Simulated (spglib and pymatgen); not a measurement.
Ni$_{6}$Ge$_{2}$P: hexagonal, a = 6.0727 Å, b = 6.0727 Å, c = 3.2317 Å, α = 90.00°, β = 90.00°, γ = 120.00°.

Task: Give the spacings of the planes (2 0 -1) and (122) and the angle between them.

Result: d(2 0 -1) = 2.040 Å, d(122) = 1.254 Å, angle between normals 96.9°; both lie in the zone [2 -5 4].

Task: Compute d for (3 -1 -2) and (312) and their interplanar angle.

Result: d(3 -1 -2) = 1.254 Å, d(312) = 1.083 Å, angle between normals 97.3°; both lie in the zone [0 -2 1].

Task: Compute d for (2 1 -2) and (3 -2 1) and their interplanar angle.

Result: d(2 1 -2) = 1.254 Å, d(3 -2 1) = 1.693 Å, angle between normals 97.9°; both lie in the zone [-3 -8 -7].

Coordinates from mp-1219800 of the Materials Project (computed, not measured). Analysis: spglib and pymatgen, 0.01 Å.
